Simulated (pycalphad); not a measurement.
Source of the numbers: pycalphad with the COST 507 light-alloy database (1999); pressure 1 atm. The data set is of 1999 and partly superseded. Amounts are mole fractions of atoms.

### Question
Give the equilibrium state of Al-1.28Mg-0.36Cu (at.%) at 500 K.

### Answer
fcc, fraction 0.987, with 0.96 Mg, 0.02 Cu at.%; SPHASE, fraction 0.013, with 25.0 Mg, 25.0 Cu at.%.

### Question
Give the equilibrium state of Al-1.28Mg-0.36Cu (at.%) at 900 K.

### Answer
fcc, fraction 0.960, with 1.2 Mg, 0.26 Cu at.%; liquid, fraction 0.040, with 3.9 Mg, 2.7 Cu at.%.

Database names, with the compositions (at.%) that they take in these runs: SPHASE: Al 50 Mg 25 Cu 25.
